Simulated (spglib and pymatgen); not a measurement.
## HoCuPb in P6₃/mmc

```cif
data_Cu2Ho2Pb2
_chemical_formula_sum 'Ho2 Cu2 Pb2'
_space_group_name_H-M_alt 'P63/mmc'
_space_group_IT_number 194
_space_group_name_Hall '-P 6c 2c'
_cell_length_a 4.58734
_cell_length_b 4.58734
_cell_length_c 7.46865
_cell_angle_alpha 90.000
_cell_angle_beta 90.000
_cell_angle_gamma 120.000
loop_
_atom_site_label
_atom_site_type_symbol
_atom_site_symmetry_multiplicity
_atom_site_Wyckoff_symbol
_atom_site_fract_x
_atom_site_fract_y
_atom_site_fract_z
_atom_site_occupancy
Ho1 Ho 2 a 0.00000 0.00000 0.00000 1
Cu1 Cu 2 d 0.66667 0.33333 0.25000 1
Pb1 Pb 2 c 0.33333 0.66667 0.25000 1
```

How many optical modes are there at Γ, of which symmetry, and which show in IR and Raman spectra?

Point group 6/mmm, 6 atoms in the primitive cell, 18 modes. Γ = 2B1g + 2E2g + 3A2u + B2u + 3E1u + E2u. Acoustic: A2u + E1u. IR active: 2A2u + 2E1u. Raman active: 2E2g. Silent: 2B1g + B2u + E2u. (Labels as in phonopy's character tables, standard setting.)

Can this crystal be polar, piezoelectric or chiral, and how many independent tensor components has it?


```
Item                                                                                    Value
------------------------  -------------------------------------------------------------------
Point group                                                                             6/mmm
Centre of inversion                                                                       yes
Chiral (Sohncke) group                                                                     no
Spontaneous polarisation                                                            forbidden
Dielectric tensor                                       2 independent; non-zero ε11, ε22, ε33
Piezoelectric tensor                                                                 all zero
Elastic tensor            5 independent; non-zero C11, C12, C13, C22, C23, C33, C44, C55, C66
```

(Cartesian frame: a along x, b in the xy plane; Voigt indices.)

Coordinates from mp-1072011 of the Materials Project (computed, not measured). (spglib and pymatgen; tolerance 0.01 Å.)
